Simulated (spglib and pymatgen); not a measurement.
Space group P-3m1 (No. 164); a = b = 5.9062 Å, c = 7.6584 Å, α = β = 90.00°, γ = 120.00°

```json
[
 {"atom": "K", "site": "1a", "symmetry": "-3m.", "x": "0.0000", "y": "0.0000", "z": "0.0000"},
 {"atom": "K", "site": "2d", "symmetry": "3m.", "x": "0.3333", "y": "0.6667", "z": "0.3348"},
 {"atom": "Na", "site": "1b", "symmetry": "-3m.", "x": "0.0000", "y": "0.0000", "z": "0.5000"},
 {"atom": "Fe", "site": "2d", "symmetry": "3m.", "x": "0.6667", "y": "0.3333", "z": "0.2258"},
 {"atom": "O", "site": "2d", "symmetry": "3m.", "x": "0.6667", "y": "0.3333", "z": "0.0122"},
 {"atom": "O", "site": "6i", "symmetry": ".m.", "x": "0.3622", "y": "0.1811", "z": "0.3044"}
]
```

In the conventional cell, repeated periodically, the Fe atom at (0.6667, 0.3333, 0.2258) of the first cell is removed; no atom relaxes.

Which space group has the crystal after this change?

Trigonal, point group 3m (order 6, from 12), Pearson symbol hP13. Sites in one of the equivalent settings:

Space group P3m1 (No. 156); a = b = 5.906 Å, c = 7.658 Å, α = β = 90.00°, γ = 120.00°

```
atom  site  symmetry       x       y       z
----  ----  --------  ------  ------  ------
K       1a       3m.  0.0000  0.0000  0.0000
K       1c       3m.  0.6667  0.3333  0.6652
K       1b       3m.  0.3333  0.6667  0.3348
Na      1a       3m.  0.0000  0.0000  0.5000
Fe      1b       3m.  0.3333  0.6667  0.7742
O       1c       3m.  0.6667  0.3333  0.0122
O       1b       3m.  0.3333  0.6667  0.9878
O       3d       .m.  0.3622  0.1811  0.3044
O       3d       .m.  0.1811  0.3622  0.6956
```

Coordinates from mp-18730 of the Materials Project (computed, not measured). Worked out with spglib and pymatgen to 0.01 Å.
